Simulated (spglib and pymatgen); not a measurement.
```cif
data_MoTe8W3
_chemical_formula_sum 'Te8 Mo1 W3'
_space_group_name_H-M_alt 'P3m1'
_space_group_IT_number 156
_space_group_name_Hall 'P 3 -2"'
_cell_length_a 3.55497
_cell_length_b 3.55497
_cell_length_c 40.12676
_cell_angle_alpha 90.000
_cell_angle_beta 90.000
_cell_angle_gamma 120.000
loop_
_atom_site_label
_atom_site_type_symbol
_atom_site_symmetry_multiplicity
_atom_site_Wyckoff_symbol
_atom_site_fract_x
_atom_site_fract_y
_atom_site_fract_z
_atom_site_occupancy
Te1 Te 1 c 0.66667 0.33333 0.32700 1
Te2 Te 1 c 0.66667 0.33333 0.70280 1
Te3 Te 1 a 0.00000 0.00000 0.04870 1
Te4 Te 1 a 0.00000 0.00000 0.42440 1
Te5 Te 1 a 0.00000 0.00000 0.13920 1
Te6 Te 1 a 0.00000 0.00000 0.51490 1
Te7 Te 1 c 0.66667 0.33333 0.23660 1
Te8 Te 1 c 0.66667 0.33333 0.61230 1
Mo1 Mo 1 a 0.00000 0.00000 0.28180 1
W1 W 1 c 0.66667 0.33333 0.09390 1
W2 W 1 c 0.66667 0.33333 0.46970 1
W3 W 1 a 0.00000 0.00000 0.65750 1
```

Compute the powder pattern for Mo Kα radiation (λ = 0.71073 Å).

Simulated powder pattern, Mo Kα, λ = 0.71073 Å (kinematic, ideal powder, no thermal factors, no anomalous dispersion; the 30 strongest lines at most, above 1 %, up to 2θ = 45°):

| 2θ (°) | d (Å) | I/Imax (%) | hkl |
|---|---|---|---|
| 2.03 | 20.063 | 100 | (0002) |
| 3.04 | 13.376 | 16 | (0003) |
| 5.08 | 8.025 | 37 | (0005) |
| 6.09 | 6.688 | 4.6 | (0006) |
| 13.26 | 3.079 | 17 | (1 0 -1 0) |
| 13.30 | 3.070 | 2.8 | (0 1 -1 1)+(1 0 -1 1) |
| 13.41 | 3.043 | 3.4 | (1 0 -1 2)+(0 1 -1 2) |
| 14.20 | 2.874 | 6.1 | (1 0 -1 5)+(0 1 -1 5) |
| 14.60 | 2.797 | 3.2 | (0 1 -1 6)+(1 0 -1 6) |
| 15.06 | 2.712 | 2.8 | (0 1 -1 7)+(1 0 -1 7) |
| 15.57 | 2.624 | 41 | (1 0 -1 8)+(0 1 -1 8) |
| 16.13 | 2.533 | 3.7 | (1 0 -1 9)+(0 1 -1 9) |
| 16.73 | 2.443 | 5.3 | (0 1 -1 10)+(1 0 -1 10) |
| 17.37 | 2.353 | 2.9 | (1 0 -1 11)+(0 1 -1 11) |
| 18.77 | 2.180 | 28 | (0 1 -1 13)+(1 0 -1 13) |
| 19.51 | 2.098 | 8.8 | (1 0 -1 14)+(0 1 -1 14) |
| 21.44 | 1.911 | 5.1 | (0 0 0 21) |
| 23.07 | 1.777 | 15 | (1 1 -2 0) |
| 23.63 | 1.735 | 5.7 | (1 1 -2 5) |
| 25.29 | 1.624 | 4.8 | (0 1 -1 21)+(1 0 -1 21) |
| 26.69 | 1.539 | 2.5 | (2 0 -2 0) |
| 27.95 | 1.472 | 8.2 | (0 2 -2 8)+(2 0 -2 8) |
| 29.90 | 1.378 | 7.5 | (2 0 -2 13)+(0 2 -2 13) |
| 31.69 | 1.301 | 9.6 | (1 1 -2 21) |
| 32.42 | 1.273 | 3.9 | (1 1 -2 22) |
| 32.71 | 1.262 | 2.8 | (0 1 -1 29)+(1 0 -1 29) |
| 36.54 | 1.134 | 7.1 | (2 1 -3 8)+(1 2 -3 8) |
| 38.10 | 1.089 | 6.9 | (1 2 -3 13)+(2 1 -3 13) |
| 38.63 | 1.074 | 2.9 | (1 0 -1 35)+(0 1 -1 35) |
| 40.52 | 1.026 | 2.7 | (3 0 -3 0) |

Structure: Materials Project mp-1028576, relaxed with DFT. (spglib and pymatgen; tolerance 0.01 Å.)
